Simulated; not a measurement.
# Ga2O2 monolayer in a perpendicular field, part 2 of 2

Wanted: the out-of-plane response of the Ga2O2 monolayer. A positive field points along +c.

Plane-wave DFT, PBE-D3(BJ), built-in PAW (set soft_1); PAW set soft_1.

So far. Step 2 (Relaxation): The lattice constant a goes from 2.980 to 3.083 Å.

### Step 3. Single point, field 0

A sawtooth potential applies the field, turning back in the middle of the vacuum. With the dipole correction the typed value is the field outside the slab. The induced dipole is small, so the SCF threshold is tight.

The cell differs from the one that the last finished run ended in (c 39.200 → 21.971 Å).

input.yaml reads:

```yaml
crystal:
  lattice:
    - [3.0830696564, 0.0, 0.0]
    - [-1.5415348282, 2.6700166441, 0.0]
    - [0.0, 0.0, 21.9706985889]
  atoms:
    - { symbol: O, position: [0.3333333333, 0.6666666667, 0.4096364967] }
    - { symbol: Ga, position: [0.0, 0.0, 0.4432871526] }
    - { symbol: Ga, position: [0.0, 0.0, 0.5567128474] }
    - { symbol: O, position: [0.3333333333, 0.6666666667, 0.5903635033] }
kpoints:
  mp_grid: { grid: [18, 18, 1] }
  band_path:
    path: [[0, 0, 0], [0.5, 0, 0], [0.33333333, 0.33333333, 0], [0, 0, 0]]
    npoints: 16
hamiltonian:
  xc: pbe
  dispersion: d3bj
  pseudopotentials: { kind: paw, paw: { folder: soft_1 } }
scf:
  occupations: { method: fermi_dirac, width: 0.02585 }
  convergence: { dr2_threshold: 1.0e-10 }
efield:
  axis: 3
  dipole_correction: true
  ramp_position: 0.97
  ramp_width: 0.06
  amplitude: 0
output:
  dos: { projected: true, e_range: [-6, 5] }
  write_potential: true
  write_density: true
  volumetric_format: npy
  elf: true
```

Started as:

```sh
> dft run input.yaml --threads 2 --pin off --max-ram 3072MiB --backend cpu --events-out ev --progress --plain --runs-dir out
```

Numbers of over 12 decimals in the logs are rounded to 6 here.

What it wrote:

```text
[...]
Crystal: 4 atoms, lattice volume = 180.859 Å³
Basis set: ecut = 420 eV, 3505 PW (Γ)
Bands: 23, of which v1, the nominal top of the filled ones, is band 19 counted from 1 (18 counted from 0)
Symmetry: 6 space group operations
k-points: 37 of 324 (time reversal used)
[...]
SCF iter   1: F=—  HF=-8705.288561 eV  |F-HF|=—  |Δ(HF+E_count)|=         —  Δρ=8.12e-2  dr2=1.21e1  ethr=3.10e-3  p=0.000 e·Å  D=7.61e-14 V/Å  ΔV_dip=-0.00 eV  dr2_dipole=1.66e-9  V_vac-E_F(+/−)=7.44/7.44 eV  ⟨swp⟩=7.5  Hψ=4112  notcnv=0
efield: sawtooth ramp at fractional position 0.9700 (set: `efield.ramp_position`, or a place that a band, a saddle search or an elastic batch's reference lends), width 0.0600; the density the first Hamiltonian is built on has a dipole p = 0.000 e·Å; the dipole correction subtracts the counter field D = 7.61e-14 V/Å, which shifts the + side's vacuum level by -0.00 eV against the − side's; the planar-averaged density in the ramp window peaks in size at 5.6e-6 e/Å³
[...]
SCF iter   2: F=—  HF=-8704.305400 eV  |F-HF|=—  |Δ(HF+E_count)|=   9.83e-1  Δρ=7.65e-2  dr2=1.02e1  ethr=3.10e-3  p=-0.000 e·Å  D=-2.88e-5 V/Å  ΔV_dip=0.00 eV  dr2_dipole=5.01e-8  V_vac-E_F(+/−)=6.50/6.50 eV  ⟨swp⟩=4.0  Hψ=2492  notcnv=0
[...]
SCF iter  13: F=-8702.256112 eV  HF=-8702.256112 eV  |F-HF|=3.64e-12  |Δ(HF+E_count)|=  4.00e-11  Δρ=1.36e-7  dr2=1.54e-11  ethr=1.00e-12  p=-0.000 e·Å  D=-8.59e-8 V/Å  ΔV_dip=0.00 eV  dr2_dipole=1.54e-13  V_vac-E_F(+/−)=6.09/6.09 eV  ⟨swp⟩=4.5  Hψ=3067  notcnv=0
SCF 1 converged in 13 iterations: F = -8702.256112 eV  dr2 = 1.54e-11
[...]
NSCF: frozen V_eff on 49 k-points
efield: sawtooth ramp at fractional position 0.9700 (kept from the solve that this one continues, or follows in the run), width 0.0600; the density the first Hamiltonian is built on has a dipole p = -0.000 e·Å; the dipole correction subtracts the counter field D = -8.59e-8 V/Å, which shifts the + side's vacuum level by +0.00 eV against the − side's; the planar-averaged density in the ramp window peaks in size at 6.3e-6 e/Å³
[...]
SCF converged after 13 iterations
Free energy (F): -8702.256112 eV
[...]
Internal energy: -8702.256112 eV  (E = F + TS)
E sigma→0 (E₀):  -8702.256112 eV
Fermi energy:    -1.943895 eV
Dipole field:    D = 0.000000 V/Å  (p = 0.000000 e·Å, saw-weighted, corrected)
Work function:   Φ+ = 6.0924 eV   Φ− = 6.0924 eV
Levels:          The Fermi level and band energies are counted from a zero that moves with the ramp; work functions are not
[...]
--- Band table (eV; the first three rows and the last of 37) ---
  k-point 0: bands = [... 15 lower, -4.7843, -4.7460, -4.7460, -3.4159, -1.1439, 1.7779, 3.8776, 3.9238]
  k-point 1: bands = [... 15 lower, -4.9192, -4.8199, -4.7789, -3.3451, -0.9557, 1.9046, 3.9322, 3.9909]
  k-point 2: bands = [... 15 lower, -5.2971, -4.9213, -4.8723, -3.2059, -0.4882, 2.2423, 4.0934, 4.1924]
  k-point 36: bands = [... 15 lower, -7.4321, -5.3456, -4.9010, -2.8428, 0.8999, 2.8654, 3.8843, 5.1213]
```

Run time: 17 s. Hardware: 2 threads of Arm Neoverse V1, shared host; peak memory 0.47 GiB.

This step gave:

| Quantity | Value |
| --- | --- |
| gap on the k-mesh | 1.699 eV |
| dipole along the normal | 4.69e-7 e·Å |
| gap along the path | 1.699 eV |
| smallest direct gap along the path | 2.272 eV |
| ionisation energy, upper face | 6.991 eV |
| electron affinity, upper face | 5.292 eV |
| gap, the smaller of path and mesh | 1.699 eV |

Running mean over a fixed 2.8 Å (it still follows the layers) of the planar mean; the ramp of the sawtooth is left out. Table of electron's electrostatic potential energy less the Fermi level by z:

```tsv
z (Å)	electron's electrostatic potential energy less the Fermi level (eV)
2.93	6.09
3.37	6.09
3.81	6.09
4.25	6.09
4.69	6.09
5.13	6.09
5.57	6.09
6.01	6.08
6.44	6.05
6.88	5.88
7.32	4.97
7.76	2.85
8.20	1.10
8.64	0.279
9.08	-0.861
9.52	-1.66
9.96	-1.88
10.40	-1.27
10.84	-0.0496
11.13	-0.0496
11.57	-1.27
12.01	-1.88
12.45	-1.66
12.89	-0.861
13.33	0.279
13.77	1.10
14.21	2.85
14.65	4.97
15.09	5.88
15.53	6.05
15.97	6.08
16.40	6.09
16.84	6.09
17.28	6.09
17.72	6.09
18.16	6.09
18.60	6.09
19.04	6.09
```

The density of states has structure finer than the step of the table below, so its rows give means over 0.25 eV, whole bins alone (the curve runs from -6 to 2.79 eV). Peaks (eV: height): -4.570: 6.50, -3.930: 5.71, -3.850: 7.06, -3.600: 11.4, -3.380: 6.93, -3.130: 7.04, -0.930: 13.6.

Density of states against energy, zero at the Fermi level of the run, which the smearing sets inside the gap; means over each step:

```tsv
energy (eV)	density of states (states/eV a cell)
-5.75	0.656
-5.50	0.799
-5.25	1.11
-5.00	1.25
-4.75	2.14
-4.50	3.93
-4.25	2.60
-4.00	3.59
-3.75	4.61
-3.50	4.39
-3.25	4.94
-3.00	4.11
-2.75	0.278
-2.50	0
-2.25	0
-2.00	0
-1.75	0
-1.50	0.117
-1.25	1.04
-1.00	6.23
-0.75	0.00397
-0.50	0
-0.25	0
0.00	0
0.25	0
0.50	0
0.75	0.0127
1.00	0.128
1.25	0.149
1.50	0.166
1.75	0.188
2.00	0.414
2.25	0.832
2.50	0.973
```

Projected DOS per atom over height of the atomic layer and energy from the Fermi level. Layers: O Ga Ga O from below.

Ten even steps from '0' (0.00 states/eV) to '9' (2.01 states/eV), each cell a mean:
```
0110
0110
0000
0000
0000
0000
0000
0000
0000
6556
0000
0000
0000
0000
8008
9119
9119
5115
5225
2002
1001
1001
```
Columns: height of the atomic layer (Å) from 9 to 13.0 (not evenly spaced); rows upwards: energy from the Fermi level (eV) from -5.96 to 2.77.

The electronic bands at the labelled points (eV, zero at the Fermi level of the run, which the smearing sets inside the gap):

```tsv
point	band 16	band 17	band 18	band 19	band 20	band 21	band 22	band 23
Γ	-2.84	-2.80	-2.80	-1.47	0.80	3.72	5.82	5.87
halfway	-3.55	-3.41	-3.33	-0.99	2.97	4.53	6.27	6.80
M	-3.94	-3.81	-3.13	-1.18	2.01	4.70	5.82	7.52
halfway	-4.63	-3.65	-3.03	-1.04	2.50	5.36	6.22	6.33
K	-5.49	-3.40	-2.96	-0.90	2.84	4.81	5.83	7.07
halfway	-3.88	-3.78	-3.41	-0.93	3.51	4.78	5.99	7.14
Γ	-2.84	-2.80	-2.80	-1.47	0.80	3.72	5.82	5.87
```

Valence density in the ca plane at fractional y = 0.667, with atoms of O within 0.2 Å of it. It is the smooth field of the valence electrons, not physical close to the nuclei.

Ten steps, logarithmic in the rise over the least value, from '0' (0.0 e/Å³) to '9' (6.8 e/Å³), each cell a mean:
```
00000000000000000000123433222343321000000000
00000000000000000000123433223343321000000000
00000000000000000001344432222334432100000000
00000000000000000013576532111246764200000000
00000000000000000025899632111258996310000000
00000000000000000025899642111358996310000000
00000000000000000013677532111246774200000000
00000000000000000001344432222334442100000000
```
Columns run along c (16.0 Å, from fractional 0.06 to 0.79 of the cell), rows up along a (3.1 Å). Atoms in or near the plane, at fractional coordinates: O at (0.41, 0.33), O at (0.59, 0.33).

ELF in the ca plane at fractional y = 0.667, with atoms of O within 0.2 Å of it. It is the smooth field of the valence electrons, not physical close to the nuclei.

Ten even steps from '0' (0.00) to '9' (0.86), each cell a mean:
```
00000000000000000000111223564222110000000000
00000000000000000000011223564321110000000000
00000000000000000013554222443223554210000000
00000000000000000247998631111258998631000000
00000000000000001369967851000378689852000000
00000000000000001379967851000378589852000000
00000000000000000258999731111258998631000000
00000000000000000024565322343224665310000000
```
Columns run along c (16.0 Å, from fractional 0.06 to 0.79 of the cell), rows up along a (3.1 Å). Atoms in or near the plane, at fractional coordinates: O at (0.41, 0.33), O at (0.59, 0.33).

Electrostatic potential energy in the ca plane at fractional y = 0.667, with atoms of O within 0.2 Å of it. With pseudopotentials it is smooth inside the atoms' cores, unlike the true potential.

Ten even steps from '0' (-36 eV) to '9' (4 eV), each cell a mean:
```
99999999999999999999986567887656789999999999
99999999999999999999986567887656789999999999
99999999999999999999987678888767889999999999
99999999999999999999734788998886358999999999
99999999999999999998200489999971006999999999
99999999999999999998100489999971005999999999
99999999999999999999623788998885248999999999
99999999999999999999987778888777789999999999
```
Columns run along c (16.0 Å, from fractional 0.06 to 0.79 of the cell; values clipped at the 3rd and 97th percentile), rows up along a (3.1 Å). Atoms in or near the plane, at fractional coordinates: O at (0.41, 0.33), O at (0.59, 0.33).

The gap is 1.70 eV, with the valence edge 6.99 eV and the conduction edge 5.29 eV under the upper vacuum level.

### Step 4. Single point, field 0.1 V/Å

input.yaml, as its differences from that of step 3:

```diff
@@ -25,7 +25,6 @@
   dipole_correction: true
-  ramp_position: 0.97
-  ramp_width: 0.06
-  amplitude: 0
+  ramp_position: 0.9254
+  ramp_width: 0.1493
+  amplitude: 0.1
 output:
-  dos: { projected: true, e_range: [-6, 5] }
   write_potential: true
@@ -33,2 +32 @@
   volumetric_format: npy
-  elf: true
```

What it wrote:

```text
[...]
Crystal: 4 atoms, lattice volume = 180.859 Å³
Basis set: ecut = 420 eV, 3505 PW (Γ)
Bands: 23, of which v1, the nominal top of the filled ones, is band 19 counted from 1 (18 counted from 0)
Symmetry: 6 space group operations
k-points: 37 of 324 (time reversal used)
[...]
--- Band table (eV; the first three rows and the last of 37) ---
  k-point 0: bands = [... 15 lower, -4.7949, -4.7363, -4.7363, -3.4163, -1.1444, 1.7764, 3.5922, 4.1407]
  k-point 1: bands = [... 15 lower, -4.9098, -4.8299, -4.7696, -3.3455, -0.9563, 1.9029, 3.6552, 4.1981]
  k-point 2: bands = [... 15 lower, -5.2919, -4.9302, -4.8641, -3.2063, -0.4888, 2.2401, 3.8425, 4.3690]
  k-point 36: bands = [... 15 lower, -7.4312, -5.3475, -4.8999, -2.8431, 0.8995, 2.8650, 3.8839, 5.1209]
[key lines of the parts left out:]
SCF converged after 15 iterations
Free energy (F): -8702.257229 eV
Fermi energy:    -1.944320 eV
Dipole field:    D = 0.022358 V/Å  (p = 0.022347 e·Å, saw-weighted, corrected)
```

Elapsed: 19 s, on 2 threads; peak memory 0.44 GiB.

The dipole is 0.0223 e·Å, and the gap 1.699 eV.

### Step 5. Atoms held, field -0.1 V/Å

input.yaml, as its differences from that of step 4:

```diff
@@ -27,3 +27,3 @@
   ramp_width: 0.1493
-  amplitude: 0.1
+  amplitude: -0.1
 output:
```

What it wrote:

```text
[...]
Crystal: 4 atoms, lattice volume = 180.859 Å³
Basis set: ecut = 420 eV, 3505 PW (Γ)
Bands: 23, of which v1, the nominal top of the filled ones, is band 19 counted from 1 (18 counted from 0)
Symmetry: 6 space group operations
k-points: 37 of 324 (time reversal used)
[...]
--- Band table (eV; the first three rows and the last of 37) ---
  k-point 0: bands = [... 15 lower, -4.7947, -4.7361, -4.7361, -3.4162, -1.1443, 1.7766, 3.5923, 4.1407]
  k-point 1: bands = [... 15 lower, -4.9096, -4.8298, -4.7694, -3.3454, -0.9561, 1.9031, 3.6553, 4.1981]
  k-point 2: bands = [... 15 lower, -5.2917, -4.9301, -4.8640, -3.2062, -0.4886, 2.2403, 3.8426, 4.3690]
  k-point 36: bands = [... 15 lower, -7.4311, -5.3474, -4.8997, -2.8430, 0.8996, 2.8651, 3.8840, 5.1211]
[key lines of the parts left out:]
SCF converged after 15 iterations
Free energy (F): -8702.257229 eV
Fermi energy:    -1.944149 eV
Dipole field:    D = -0.022358 V/Å  (p = -0.022347 e·Å, saw-weighted, corrected)
```

Wall time 18 s (2 threads); peak memory 0.44 GiB.

The dipole is -0.0223 e·Å, and the gap 1.699 eV.

### Step 6. Response, atoms held

This step: plane-wave DFT, PBE-D3(BJ), built-in PAW (set soft_1); response to a field along the normal, atoms held; PAW set soft_1.

The dipoles give the slope, and the difference of two potentials shows where the field is screened.

This step gave:

- equivalent conductor thickness p/(ε₀AE): 4.912 Å
- distance between the outer atoms: 3.971 Å

The dipole of the cell by applied field:

```tsv
applied field (V/Å)	dipole of the cell (e·Å)
-0.1000	-0.0223
0.0000	4.7e-7
0.1000	0.0223
```

Local field over the applied field, running mean. From the potentials at -0.1 and 0.1 V/Å; running mean over 2.5 Å. The local field over applied field by z:

z (Å), local field over applied field and a bar from the least value:
```
     4.10      1.000 ##############################
     4.54      1.000 ##############################
     4.83      0.999 ##############################
     5.27      0.998 ##############################
     5.57      0.996 ##############################
     6.01      0.990 ##############################
     6.30      0.979 #############################
     6.74      0.946 ############################
     7.03      0.903 ###########################
     7.47      0.799 #######################
     7.76      0.713 ####################
     8.20      0.568 ################
     8.50      0.467 ############
     8.93      0.335 ########
     9.37      0.225 ####
     9.67      0.169 ##
    10.11      0.119 
    10.40      0.106 
    10.84      0.113 
    11.13      0.113 
    11.57      0.106 
    11.86      0.119 
    12.30      0.169 ##
    12.60      0.225 ####
    13.04      0.335 ########
    13.48      0.467 ############
    13.77      0.568 ################
    14.21      0.713 ####################
    14.50      0.799 #######################
    14.94      0.903 ###########################
    15.23      0.946 ############################
    15.67      0.979 #############################
    15.97      0.990 ##############################
    16.40      0.996 ##############################
    16.70      0.998 ##############################
    17.14      0.999 ##############################
    17.43      1.000 ##############################
    17.87      1.000 ##############################
```

The induced electron density oscillates, so the rows of the table below give means over windows of 0.5 Å about each position, cut where the curve ends. Its maxima inside the range that stand out by 2 % of the span (Å: e/Å³ per V/Å): 8.35: 0.00376, 9.23: 0.00223, 10.55: 0.00128, 12.16: 0.00132, 13.04: -0.00109. Its minima: 8.93: 0.00109, 9.81: -0.00132, 11.42: -0.00128, 12.74: -0.00223, 13.62: -0.00376.

Electrons, planar mean, per unit field. Induced electron density against z; means over each step:

```tsv
z (Å)	induced electron density (e/Å³ per V/Å)
4.5	1.0e-6
5.0	3.6e-6
5.5	1.3e-5
6.0	4.5e-5
6.5	1.5e-4
7.0	4.7e-4
7.5	0.00129
8.0	0.00291
8.5	0.00296
9.0	0.00159
9.5	4.2e-4
10.0	-5.5e-4
10.5	0.00107
11.0	-4.8e-5
11.5	-0.00104
12.0	6.3e-4
12.5	-5.9e-4
13.0	-0.00158
13.5	-0.00308
14.0	-0.00279
14.5	-0.00123
15.0	-4.4e-4
15.5	-1.4e-4
16.0	-4.2e-5
16.5	-1.2e-5
17.0	-3.3e-6
17.5	-9.2e-7
```

The smaller of the gaps on the path and on the k-mesh, counted as 0 under 0.03 eV. The gap stays at 1.70 eV for applied field from -0.1 to 0.1 V/Å.

By hand: between -0.1 and 0.1 V/Å the dipole changes by 0.04469 e·Å, a slope of 0.2235 e·Å²/V. A perfect conductor of thickness t has p = ε₀AEt, so t = 180.95 × 0.2235 / 8.232 = 4.91 Å (e/ε₀ = 180.95 V·Å, A in Å²).

The induced dipole is that of a conductor 4.91 Å thick.

### Step 7. What came out

```json
{"gap without field": "1.70 eV", "ionisation energy, upper face": "6.99 eV", "electron affinity, upper face": "5.29 eV", "equivalent conductor thickness, atoms held": "4.91 Å"}
```

The induced dipole equals that of a perfect conductor 4.91 Å thick, while the outer atoms lie 3.97 Å apart; an out-of-plane ε follows only once a thickness t is chosen, by 1 − 1/ε = 4.91 Å / t. The gap stays within 0.01 eV of 1.70 eV over the fields run, up to 0.1 V/Å in size. Semilocal functionals give gaps that are too small, and excitons are not included. Spin-orbit coupling is left out.

[Logs are printed without paths, hosts, clocks, repeated set-up lines and the standing remarks that a program may print on its own settings, such as how far it seeks lower states.]

[Hosts, paths, dates, database ids (printed as entryN), source tags and the programs' standing remarks are cut or masked in the printed files.]

[Maps of the electrostatic potential energy from the program leave out the sawtooth potential of an applied field or a dipole correction, so their vacuum need not be flat; planar profiles and work functions include it.]

[The density of states shown here was stored with 400 of the rows of the run's finer table, so its peaks can read low, often by over a quarter, or be missed, and its means over a window can be off by a tenth or more.]
